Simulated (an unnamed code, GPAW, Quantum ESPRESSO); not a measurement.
# Photoemission of the MXene Zr3N2 with S ends, part 7 of 8

What would XPS and angle-resolved spectra of the MXene Zr3N2 with S ends look like?

unnamed code, Quantum ESPRESSO 7.5 and GPAW 26.7.0; DFT, PBE, plane-wave PAW, default files, scalar-relativistic (the session's first sound run).

So far, work function, upper face (eV): 5.70 in steps 2, 3 and 5.

## 8. GPAW, plane waves

This step: DFT, PBE, PAW datasets of GPAW, plane waves, scalar-relativistic (GPAW 26.7.0).

GPAW, with its own PAW datasets and plane waves, is a further check on the main run's cell.

File run.py:

```python
import json
import numpy as np
from ase import Atoms
from ase.parallel import paropen
from gpaw import GPAW, PW, FermiDirac, Mixer, MixerDif, setup_paths

atoms = Atoms(['S', 'Zr', 'N', 'Zr', 'N', 'Zr', 'S'],
              cell=[[3.392334, 0.0, 0.0], [-1.696167, 2.937847, -0.0], [0.0, 0.0, 22.8]],
              scaled_positions=[[0.666667, 0.333333, 0.682396], [0.333333, 0.666667, 0.612447], [0.0, -0.0, 0.557538], [0.666667, 0.333333, 0.5], [0.333333, 0.666667, 0.442462], [0.0, -0.0, 0.387553], [0.666667, 0.333333, 0.317604]],
              pbc=(True, True, True))
params = dict(mode=PW(500),
              xc='PBE',
              kpts={'size': (12, 12, 1), 'gamma': True},
              occupations=FermiDirac(0.05),
              nbands=-8,
              maxiter=200,
              txt='gs.txt',
              mixer=Mixer(0.05, 8, 80))
atoms.calc = calc = GPAW(**params)
atoms.get_potential_energy()
ef = calc.get_fermi_level()
nk, ns = len(calc.get_ibz_k_points()), calc.get_number_of_spins()
out = dict(free=atoms.get_potential_energy(force_consistent=True), ef=ef, nel=calc.get_number_of_electrons(), cell=atoms.cell[:], frac=atoms.get_scaled_positions(wrap=False),
           eig=[[calc.get_eigenvalues(k, s) for k in range(nk)] for s in range(ns)], forces=atoms.get_forces(apply_constraint=False))
out['v'] = calc.get_electrostatic_potential().mean(axis=(0, 1))
out['site_potential'] = calc.get_atomic_electrostatic_potentials()
dos = calc.dos(shift_fermi_level=False)
e = ef + np.arange(-30, 12, 0.05)
out['e'], out['dos'] = e - ef, dos.raw_dos(e, width=0.15)
kpts = [[0.333333, 0.333333, 0.0], [0.316667, 0.316667, 0.0], [0.3, 0.3, 0.0], [0.283333, 0.283333, 0.0], ..., [0.35, 0.3, 0.0]]  # list cut here
bands = calc.fixed_density(kpts=kpts, symmetry='off', txt='bands.txt', convergence={'bands': -2})
out['band_e'] = [[bands.get_eigenvalues(k, s) for k in range(len(kpts))] for s in range(ns)]
bands.write('bands.gpw', mode='all')
with paropen('out.json', 'w') as f:
    json.dump(out, f, default=lambda a: a.tolist())
```

The run is started by

```bash
$ OMP_NUM_THREADS=1 mpirun -n 8 gpaw python run.py > run.log
```

Numbers of over 12 decimals in the logs are rounded to 6 here.

Log:

```text
__  _  _
 | _ |_)|_||  |
 |__||  | ||/\| - 26.7.0

units:  Angstrom and eV
cores:  8
OpenMP: True

Versions:

Paths:

Git-hashes:

OMP_NUM_THREADS: 1

Environment variables:
  GPAW_CPUPY:          False
  GPAW_DEBUG:          False
  GPAW_MPI_BACKEND:    cgpaw
  GPAW_MPI_OPTIONS:    None
  GPAW_NO_C_EXTENSION: False
  GPAW_NO_GPU_MPI:     False
  GPAW_TRACE:          False
  GPAW_USE_GPUS:       False

Input parameters:
  mode=PW(ecut=500.0),
  kpts=MonkhorstPack(size=(12, 12, 1), gamma=True),
  maxiter=200,
  mixer=Pulay(name='pulay', nmaxold=8, beta=0.05, weight=80, sigma=0.015, g_ss=None),
  nbands=-8,
  occupations=Occupations(name='fermi-dirac', width=0.05, fixmagmom=False),
  xc=XC(name='PBE')

Diagonalizing LCAO Hamiltonian
Converting LCAO to pw mode

            S

         Zr

       N
         N  Zr

       Zr

            S

Atoms  # Å, Bohr magnetons
|   | symbol |         x |        y |         z |    initial magnetic moments |
|---|--------|-----------|----------|-----------|-----------------------------|
| 0 |      S |  1.696169 | 0.979281 | 15.558629 | ( 0.0000,  0.0000,  0.0000) |
| 1 |     Zr | -0.000002 | 1.958566 | 13.963792 | ( 0.0000,  0.0000,  0.0000) |
| 2 |      N |  0.000000 | 0.000000 | 12.711866 | ( 0.0000,  0.0000,  0.0000) |
| 3 |     Zr |  1.696169 | 0.979281 | 11.400000 | ( 0.0000,  0.0000,  0.0000) |
| 4 |      N | -0.000002 | 1.958566 | 10.088134 | ( 0.0000,  0.0000,  0.0000) |
| 5 |     Zr |  0.000000 | 0.000000 |  8.836208 | ( 0.0000,  0.0000,  0.0000) |
| 6 |      S |  1.696169 | 0.979281 |  7.241371 | ( 0.0000,  0.0000,  0.0000) |

Unit cell  # Å
| periodic |         x |        y |         z |   lengths |     angles |
|----------|-----------|----------|-----------|-----------|------------|
|      yes |  3.392334 | 0.000000 |  0.000000 |  3.392334 |  90.000000 |
|      yes | -1.696167 | 2.937847 | -0.000000 |  3.392334 |  90.000000 |
|      yes |  0.000000 | 0.000000 | 22.800000 | 22.800000 | 120.000004 |

Number of symmetries: 1
Symmetry operations  # r_c * U_cc + t_c -> r_c
|   | kind |            matrix            |
|---|------|------------------------------|
| 0 |  E   |  1, 0, 0,  0, 1, 0,  0, 0, 1 |

BZ-sampling:
  Number of BZ points: 144
  Number of IBZ points: 74

  Monkhorst-Pack size: [12, 12, 1]
  Monkhorst-Pack shift: [0.041667, 0.041667, 0.0]

K-points  # in reciprocal-cell coordinates
|     |                                coordinates |     weight |
|-----|--------------------------------------------|------------|
|   0 | ( -0.00000000,  -0.00000000,   0.00000000) | 0.00694444 |
|   1 | ( -0.00000000,   0.08333333,   0.00000000) | 0.01388889 |
|   2 | ( -0.00000000,   0.16666667,   0.00000000) | 0.01388889 |
|   3 | ( -0.00000000,   0.25000000,   0.00000000) | 0.01388889 |
|   4 | ( -0.00000000,   0.33333333,   0.00000000) | 0.01388889 |
|   5 | ( -0.00000000,   0.41666667,   0.00000000) | 0.01388889 |
|   6 | ( -0.00000000,   0.50000000,   0.00000000) | 0.00694444 |
|   7 | (  0.08333333,  -0.41666667,   0.00000000) | 0.01388889 |
|   8 | (  0.08333333,  -0.33333333,   0.00000000) | 0.01388889 |
|   9 | (  0.08333333,  -0.25000000,   0.00000000) | 0.01388889 |
| ... |                                            |            |
|  73 | (  0.50000000,   0.50000000,   0.00000000) | 0.00694444 |

Plane wave coefficients: 5808
Cutoff: 500.0 eV

Spin-components: 1 (collinear spins)
Bands:           37
Projectors:      38
Spin-degeneracy: 2
Datatype:        complex128

  Storage: CPU
  Wave functions: 253_867_360 bytes (31_733_420 per core)
  Projectors: 219_560_960 bytes (27_445_120 per core)

Parallelization:
  kpt:    8
  domain: 1
  band:   1

Density:
  Valence electrons: 58.0
  Components: 1
  Grid points: [ 18  18 120]
  Charge: 0.0  # |e|

Potential:
  Grid points: [ 18  18 120]

species:
  S:
    name:    Sulfur
    Z:       16.0
    valence: 6
    core:    10
    charge:  0.0  # [|e|]
    file:    S.PBE.gz
    compensation charges:
      type: gauss
      rc: 0.24  # [Å]
      lmax: 2
    cutoffs:
      filter: 1.77  # [Å]
      core: 1.66  # [Å]
    projectors
    | kind |    occ | energy [eV] | rcut [Å] |
    |------|--------|-------------|----------|
    |   3s |  2.000 |     -17.254 |    0.974 |
    |   3p |  4.000 |      -7.008 |    0.979 |
    |    s |        |       9.957 |    0.974 |
    |    p |        |      20.203 |    0.979 |
    |    d |        |       0.000 |    0.900 |

    Using partial waves for S as LCAO basis

  Zr:
    name:    Zirconium
    Z:       40.0
    valence: 12
    core:    28
    charge:  0.0  # [|e|]
    file:    Zr.PBE.gz
    compensation charges:
      type: gauss
      rc: 0.40  # [Å]
      lmax: 2
    cutoffs:
      filter: 2.39  # [Å]
      core: 1.59  # [Å]
    projectors
    | kind |    occ | energy [eV] | rcut [Å] |
    |------|--------|-------------|----------|
    |   4s |  2.000 |     -54.478 |    1.323 |
    |   5s |  2.000 |      -4.438 |    1.323 |
    |   4p |  6.000 |     -32.467 |    1.334 |
    |   5p |  0.000 |      -1.470 |    1.334 |
    |   4d |  2.000 |      -3.600 |    1.244 |
    |    d |        |      23.611 |    1.244 |

    Using partial waves for Zr as LCAO basis

  N:
    name:    Nitrogen
    Z:       7.0
    valence: 5
    core:    2
    charge:  0.0  # [|e|]
    file:    N.PBE.gz
    compensation charges:
      type: gauss
      rc: 0.18  # [Å]
      lmax: 2
    cutoffs:
      filter: 1.11  # [Å]
      core: 0.96  # [Å]
    projectors
    | kind |    occ | energy [eV] | rcut [Å] |
    |------|--------|-------------|----------|
    |   2s |  2.000 |     -18.583 |    0.603 |
    |   2p |  3.000 |      -7.089 |    0.529 |
    |    s |        |       8.629 |    0.603 |
    |    p |        |      20.123 |    0.529 |
    |    d |        |       0.000 |    0.577 |

    Using partial waves for N as LCAO basis

Reference energy: -318359.396509  # eV

eigensolver:
  PPCG
  Converge bands: occupied
  niter=2

density mixing:
  Pulay-Mixer
  Linear mixing parameters: 0.05
  Old densities: 8
  Fourier metric: weight=80, sigma=0.015

occupation numbers:
  Fermi-Dirac:
    width: 0.0500  # eV

poisson solver:
  ecut: 4000.0  # eV

xc functional:
  name: PBE with 2 nearest neighbor stencil

convergence criteria:
- Maximum [total energy] change in last 3 cyles: 0.0005 eV / valence electron
- Maximum integral of absolute [dens]ity change: 0.0001 electrons / valence electron
- Maximum integral of absolute [eigenst]ate change: 4e-08 eV^2 / valence electron
maximum number of iterations: 200

SCF iterations
|iter     |      energy | eigst |  dens |
|---------|-------------|-------|-------|
|iter:   1|  -61.208721 | +0.37 |       |
|iter:   2|  -60.034330 | -0.88 | -0.96 |
|iter:   3|  -57.511991 | -0.41 | -1.02 |
|iter:   4|  -57.457974 | -2.10 | -1.41 |
|iter:   5|  -57.369295 | -1.65 | -1.43 |
|iter:   6|  -57.419489 | -1.34 | -1.56 |
|iter:   7|  -57.335026 | -2.10 | -1.56 |
|iter:   8|  -57.325826 | -1.85 | -1.83 |
|iter:   9|  -57.318263c| -2.72 | -2.14 |
|iter:  10|  -57.319942c| -3.44 | -2.46 |
|iter:  11|  -57.319080c| -4.58 | -2.76 |
|iter:  12|  -57.319548c| -3.89 | -2.82 |
|iter:  13|  -57.318477c| -3.69 | -2.81 |
|iter:  14|  -57.318375c| -4.65 | -3.15 |
|iter:  15|  -57.318376c| -6.14 | -3.54 |
|iter:  16|  -57.318361c| -5.00 | -3.54 |
|iter:  17|  -57.318357c| -6.03 | -3.61 |
|iter:  18|  -57.318372c| -5.79 | -3.59 |
|iter:  19|  -57.318367c| -5.90 | -3.74 |
|iter:  20|  -57.318375c| -6.01 | -3.82 |
|iter:  21|  -57.318373c| -6.75 | -3.87 |
|iter:  22|  -57.318371c| -7.07 | -4.06c|
|iter:  23|  -57.318374c| -6.87 | -4.16c|
|iter:  24|  -57.318371c| -7.05 | -4.37c|
|iter:  25|  -57.318370c| -7.73c| -4.89c|

Converged in 25 steps
Energy contributions relative to reference atoms: (reference = -318359.396509)

Energy contributions:
  Kinetic:          38.083630
  Coulomb:         -44.719579
  Zero:              0.848554
  External:          0.000000
  Xc:              -51.521093
  Entropy:          -0.019765
  Spinorbit:         0.000000
  ----------------------------
  Free energy:     -57.328253
  Extrapolated:    -57.318370

dipole moment: (-7.597453, -19.660004, 0.000015)  # |e|*Ang

Fermi level: 1.616
Eigenvalues  # (at kpt = [-0.000, -0.000, 0.000])
| band index |      eig [eV] | occ [0-2] |
|------------|---------------|-----------|
|          0 |       -47.942 |     2.000 |
|        ... |               |           |
|         22 |        -1.442 |     2.000 |
|         23 |        -0.468 |     2.000 |
|         24 |         0.195 |     2.000 |
|         25 |         0.195 |     2.000 |
|         26 |         0.726 |     2.000 |
|         27 |         0.726 |     2.000 |
|         28 |         1.546 |     1.609 |
|         29 |         1.546 |     1.608 |
|         30 |         2.038 |     0.000 |
|         31 |         2.705 |     0.000 |
|         32 |         2.811 |     0.000 |
|         33 |         2.811 |     0.000 |
|         34 |         3.608 |     0.000 |
|         35 |         4.245 |     0.000 |
|         36 |         5.115 |     0.000 |

No gap
No difference between direct/indirect transitions

Forces  # eV/Ang
|        x |        y |        z |
|----------|----------|----------|
| -0.00002 |  0.00004 | -0.03574 |  # S    0
|  0.00010 | -0.00009 | -0.00630 |  # Zr   1
|  0.00000 |  0.00001 |  0.01198 |  # N    2
| -0.00002 |  0.00001 | -0.00000 |  # Zr   3
|  0.00002 | -0.00002 | -0.01198 |  # N    4
| -0.00009 |  0.00009 |  0.00630 |  # Zr   5
| -0.00000 | -0.00002 |  0.03574 |  # S    6

  Init:     2.424  # ╸
  Forces:   0.540  #

Max RSS: 343.789  # MiB
```

This step gave:

```
free energy               : -57.3283 eV
Fermi energy              : 1.616 eV
work function, upper face : 5.710 eV
work function, lower face : 5.710 eV
DOS at the Fermi level    : 2.337 states/eV/cell
```

A(k,E), total over k along the path and E. Zero: Fermi level.

Ten even steps from '0' (0.07 eV⁻¹) to '9' (5.11 eV⁻¹), each cell a mean:
```
356311132322332353135322225323
132355445554345522441000001541
510001234557775445200000001246
452000001233334553210000021013
014542222356554211122222210020
000134444333433200000011000200
000000001113531231000000002100
000000001378687533321111121000
000001257864446777677777510000
001246666312331245555444554100
456655531342124322332222344654
986642114433333442123332335679
222222453101110135432233333222
556666533234443334577776655555
998766655553235544555567777899
456776444444444454456766678754
665445554455665445654433333456
432233443211111223321122222234
112211112211001222122100012211
000000000012222100001222221000
000000000000000000000000000000
000000000000000000000000000000
```
Columns: k along the path (Å⁻¹) from 0 to 2.92; rows upwards: E (eV) from -7.7 to 2.13.

Peaks of A(k,E) at the labelled points: for each region the eleven nearest the zero at most, each over 6 % of that point's highest, and the highest may be left out; weight and spread sum the levels within three half widths or 0.3 eV, so near peaks share levels. Peaks of the spectral function, the first 40 of 79 rows:

```
point  weight on  E (eV)  A (1/eV)  weight near the peak  rms spread of levels (eV)
    K      total   -5.74     2.808                     3                       0.19
    K      total   -5.34     4.785                     3                       0.19
    K      total    -4.5     6.852                     5                      0.205
    K      total    -4.1     5.224                     5                      0.205
    K      total   -2.98     5.918                     4                      0.109
    K      total   -2.82     5.851                     4                      0.109
    K      total    0.88     6.292                     3                      0.025
    K      total    2.02     2.607                     1                          0
    K        top   -5.74      0.24                 0.224                       0.19
    K        top   -5.34     0.412                 0.224                       0.19
    K        top   -4.48     1.367                 1.355                      0.198
    K        top    -4.1     1.953                 1.355                      0.198
    K        top   -2.96     2.694                 1.873                      0.109
    K        top   -2.82     2.749                 1.873                      0.109
    K        top    0.88     1.072                 0.501                      0.025
    K        top    2.02     0.917                 0.356                          0
    K     middle   -5.74     2.328                 2.552                       0.19
    K     middle   -5.34     3.961                 2.552                       0.19
    K     middle    -4.5     4.151                 2.291                      0.155
    K     middle      -3     0.542                 0.255                      0.089
    K     middle    0.88     4.148                 1.997                      0.025
    K     middle    2.02     0.773                 0.288                          0
    Γ      total   -6.58     2.221                     1                          0
    Γ      total   -5.14     5.508                     3                      0.071
    Γ      total   -4.04     4.464                     2                          0
    Γ      total   -3.06     2.384                     1                          0
    Γ      total   -2.08     2.535                     1                          0
    Γ      total   -1.42     4.796                     2                          0
    Γ      total    -0.9     4.813                     2                          0
    Γ      total   -0.06     4.732                     2                          0
    Γ      total    0.42     2.864                     1                          0
    Γ      total    1.16     6.033                     3                       0.05
    Γ      total    1.98      2.39                     1                          0
    Γ        top   -6.58     0.438                 0.197                          0
    Γ        top   -5.04     0.946                 0.508                      0.071
    Γ        top   -4.04      0.77                 0.335                          0
    Γ        top   -3.06     0.929                 0.406                          0
    Γ        top   -2.08     0.843                 0.324                          0
    Γ        top   -1.42     2.029                 0.867                          0
    Γ        top    -0.9     1.889                   0.8                          0
```

The planar mean, electrostatic potential oscillates, so the rows of the table below give means over windows of 1 Å about each position, cut where the curve ends. Its maxima inside the range that stand out by 2 % of the span (Å: eV): 7.9: -5.32, 9.7: -7.22, 10.5: -6.43, 12.3: -6.43, 13.1: -7.22, 14.9: -5.32. Its minima: 7.2: -15.8, 8.8: -20.7, 10.1: -11.7, 11.4: -20.9, 12.7: -11.7, 14.0: -20.7, 15.6: -15.8.

From the Fermi level. Planar mean, electrostatic potential against z; means over each step:

```
z (Å)  planar mean, electrostatic potential (eV)
    0                                       5.71
    1                                       5.71
    2                                       5.71
    3                                       5.71
    4                                       5.71
    5                                       5.66
    6                                       4.42
    7                                      -8.84
    8                                      -8.35
    9                                      -16.3
   10                                      -8.91
   11                                      -13.8
   12                                      -11.2
   13                                      -9.44
   14                                      -16.8
   15                                      -8.60
   16                                      -5.56
   17                                       5.03
   18                                       5.68
   19                                       5.71
   20                                       5.71
   21                                       5.71
   22                                       5.71
```

The DOS has structure finer than the step of the table below, so its rows give means over 0.5 eV, whole bins alone (the curve runs from -16.9 to 2.1 eV). Peaks (eV: height): -14.70: 6.74, -12.00: 6.50, -5.40: 7.03, -4.10: 8.20, -3.00: 5.29, -2.00: 5.96, 1.90: 3.88.

Table of DOS by E, zero at the Fermi level; means over each step:

```
E (eV)  DOS (states/eV/cell)
 -16.5                     0
 -16.0               0.00770
 -15.5                 0.602
 -15.0                  4.35
 -14.5                  3.03
 -14.0               0.00675
 -13.5                     0
 -13.0                 0.237
 -12.5                  2.85
 -12.0                  4.67
 -11.5                 0.237
 -11.0                     0
 -10.5                     0
 -10.0                     0
  -9.5                     0
  -9.0                     0
  -8.5                     0
  -8.0                     0
  -7.5                     0
  -7.0                0.0636
  -6.5                  1.33
  -6.0                  2.42
  -5.5                  4.02
  -5.0                  5.97
  -4.5                  7.59
  -4.0                  7.05
  -3.5                  2.59
  -3.0                  4.32
  -2.5                  4.61
  -2.0                  5.30
  -1.5                  3.25
  -1.0                  1.34
  -0.5                  1.27
   0.0                  2.08
   0.5                  2.36
   1.0                  2.91
   1.5                  2.81
```

Levels are drawn here with a half width of 0.15 eV, so heights of A(k,E) don't compare between steps with other widths.

(Part 7 of 8 ends here.)

[Logs are printed without paths, hosts, clocks, repeated set-up lines and the standing remarks that a program may print on its own settings, such as how far it seeks lower states.]

[Hosts, paths, dates, database ids (printed as entryN), source tags and the programs' standing remarks are cut or masked in the printed files.]

[Maps of the electrostatic potential energy from the unnamed code leave out the sawtooth potential of an applied field or a dipole correction, so their vacuum need not be flat; work functions include it.]
